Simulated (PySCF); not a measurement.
Gas-phase reaction: 2 InCl₃ + C₂Cl₄ → 2 InCl + 2 CCl₄

Energies from PySCF, thermal terms from the rigid-rotor harmonic-oscillator model, ideal gas at 1 bar. † marks an energy on the PBE0/def2-TZVP geometry and frequencies. MP2 freezes the core. All species are closed-shell singlets. B3LYP is the form with VWN-RPA correlation. In: scalar-relativistic def2 core potential, no spin-orbit coupling. MP2 isn't extrapolated to the basis-set limit.

```
level              ΔH°(298 K), kJ
-----------------  --------------
B3LYP/def2-TZVP†              ___
M06-2X/def2-TZVP†             461
MP2/def2-TZVPP†               ___
PBE/def2-TZVP†                ___
r2SCAN/def2-TZVP†             438
LDA/def2-TZVP†                379
```

Problem. Complete the blanks.

Solution. 
- B3LYP/def2-TZVP†, ΔH°(298 K), kJ: 390
- MP2/def2-TZVPP†, ΔH°(298 K), kJ: 424
- PBE/def2-TZVP†, ΔH°(298 K), kJ: 373
